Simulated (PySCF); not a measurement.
Gas-phase reaction: TiCl₂(OH)₂ + 2 Cl = TiCl₄ + H₂O₂

Energies from PySCF, thermal terms from the rigid-rotor harmonic-oscillator model, ideal gas at 1 bar. S°(298 K) at PBE0/def2-TZVP differs from the NASA 1993 table for H₂O₂ (-8 J/mol/K); whether the harmonic model or the table's entry is off was not settled. † marks an energy on the PBE0/def2-TZVP geometry and frequencies; other levels use their own. CCSD(T) freezes the core. 6-31G* has spherical d functions here. Open shells (unrestricted): Cl (multiplicity 2, electronic degeneracy 6); the rest are closed-shell singlets. Spin-orbit splitting is ignored; it lowers the true energy and changes the entropy of Cl. B3LYP is the form with VWN-RPA correlation. No R ln 2 is added for the mirror-image form of H₂O₂. TiCl₂(OH)₂: computed as isolated molecules; such fragments, hydroxides, amides, oligomers or adducts are transient or little studied in the gas. CCSD(T) isn't extrapolated to the basis-set limit. The harmonic model lacks anharmonicity and excited electronic states, which grow with temperature; levels with a mode under 35 cm⁻¹ are left out. Internal rotation in H₂O₂ is treated as a harmonic vibration of one conformer, which makes the entropy rough. Soft modes under 120 cm⁻¹ make the harmonic entropy rough for TiCl₂(OH)₂, TiCl₄. Warning, large T1 diagnostic: TiCl₄, TiCl₂(OH)₂ (CCSD(T)/def2-SVP†).

ΔH° and ΔS° at 298 K: B3LYP/6-31G* -66 kJ, -135 J/K; B3LYP/def2-TZVP† -91 kJ, -138 J/K; CCSD(T)/def2-SVP† -53 kJ, -138 J/K.

### Question
With the heat capacities included, give log10 K (1 bar) at 800, 1200, 1400, 1800, 2500 K from B3LYP/6-31G*, B3LYP/def2-TZVP†, CCSD(T)/def2-SVP†.

### Answer
| T (K) | B3LYP/6-31G* | B3LYP/def2-TZVP† | CCSD(T)/def2-SVP† |
|---|---|---|---|
| 800 | -3.1 | -1.6 | -4.1 |
| 1200 | -4.8 | -3.9 | -5.5 |
| 1400 | -5.3 | -4.5 | -6.0 |
| 1800 | -5.9 | -5.4 | -6.6 |
| 2500 | -6.7 | -6.4 | -7.2 |
